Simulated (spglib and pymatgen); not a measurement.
**Tb5Tl3 structure problem**

Space group P6₃/mcm (No. 193); a = b = 9.0021 Å, c = 6.6928 Å, α = β = 90.00°, γ = 120.00°

```csv
atom,site,symmetry,x,y,z
Tb,4d,3.2,0.3333,0.6667,0.0000
Tb,6g,m2m,0.2367,0.2367,0.7500
Tl,6g,m2m,0.4025,0.4025,0.2500
```

Q: List the strongest reflections for Cu Kα radiation (λ = 1.54184 Å).

A: Simulated powder pattern, Cu Kα, λ = 1.54184 Å (kinematic, ideal powder, no thermal factors, no anomalous dispersion; the 30 strongest lines at most, above 1 %, up to 2θ = 90°):

```tsv
2θ (°)	d (Å)	I/Imax (%)	hkl
11.35	7.796	8.3	(1 0 -1 0)
23.82	3.735	5.4	(1 1 -2 1)
26.64	3.346	23	(0002)
29.04	3.075	8.9	(1 0 -1 2)
30.33	2.947	25	(2 1 -3 0)
33.22	2.697	100	(2 1 -3 1)
33.36	2.686	68	(1 1 -2 2)
34.51	2.599	31	(3 0 -3 0)
35.35	2.539	14	(2 0 -2 2)
41.78	2.162	6.7	(3 1 -4 0)
42.37	2.133	8.9	(2 2 -4 1)
44.01	2.058	19	(3 1 -4 1)
48.76	1.867	12	(2 2 -4 2)
51.37	1.779	30	(2 1 -3 3)
53.89	1.701	6.2	(4 1 -5 0)
54.48	1.684	8.6	(4 0 -4 2)
54.87	1.673	11	(0004)
58.52	1.577	6.8	(3 2 -5 2)
59.26	1.559	7.2	(5 0 -5 0)
59.54	1.553	7.8	(3 1 -4 3)
63.10	1.473	7.0	(4 2 -6 0)
63.55	1.464	9.6	(3 3 -6 1)
63.99	1.455	6.1	(2 1 -3 4)
66.11	1.413	21	(5 0 -5 2)
66.46	1.407	9.3	(3 0 -3 4)
68.54	1.369	6.1	(3 3 -6 2)
76.52	1.245	5.7	(3 3 -6 3)
78.48	1.219	8.7	(2 1 -3 5)
85.04	1.141	5.4	(5 0 -5 4)
88.41	1.106	5.8	(4 2 -6 4)
```

Coordinates from mp-30879 of the Materials Project (computed, not measured). Analysis: spglib and pymatgen, 0.01 Å.
